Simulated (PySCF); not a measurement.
Gas-phase reaction: 2 TiCl3OH ⇌ 2 TiOCl2 + 2 Cl + H2

Computed with PySCF (xtb for GFN2) and rigid-rotor harmonic-oscillator thermochemistry at 1 bar. S°(298 K) at PBE0/def2-TZVP differs from the NASA 1993 table for TiOCl2 (+10 J/mol/K); whether the harmonic model or the table's entry is off was not settled. † marks an energy on the PBE0/def2-TZVP geometry and frequencies; other levels use their own. Open shells (unrestricted): Cl (multiplicity 2, electronic degeneracy 6); the rest are closed-shell singlets. GFN2 has no spin-polarisation term. Spin-orbit splitting is ignored; it lowers the true energy and changes the entropy of Cl. TiCl3OH: computed as isolated molecules; such fragments, hydroxides, amides, oligomers or adducts are transient or little studied in the gas. The harmonic model lacks anharmonicity and excited electronic states, which grow with temperature; levels with a mode under 35 cm⁻¹ are left out. Soft modes under 120 cm⁻¹ make the harmonic entropy rough for TiCl3OH, TiOCl2. Warning, point group unlike the PBE0 one: TiCl3OH, TiOCl2 (GFN2-xTB).

ΔH° and ΔS° at 298 K: BLYP/def2-TZVP† 818 kJ, 358 J/K; GFN2-xTB 1138 kJ, 377 J/K; HF/def2-TZVP† 751 kJ, 358 J/K.

Task: With the heat capacities included, give log10 K (1 bar) at 600, 1200, 1400, 1600, 2500 K from BLYP/def2-TZVP†, GFN2-xTB, HF/def2-TZVP†.

Result: 
| T (K) | BLYP/def2-TZVP† | GFN2-xTB | HF/def2-TZVP† |
|---|---|---|---|
| 600 | -52.6 | -79.5 | -46.8 |
| 1200 | -17.3 | -30.2 | -14.3 |
| 1400 | -12.3 | -23.2 | -9.8 |
| 1600 | -8.5 | -17.9 | -6.3 |
| 2500 | 0.8 | -4.8 | 2.2 |
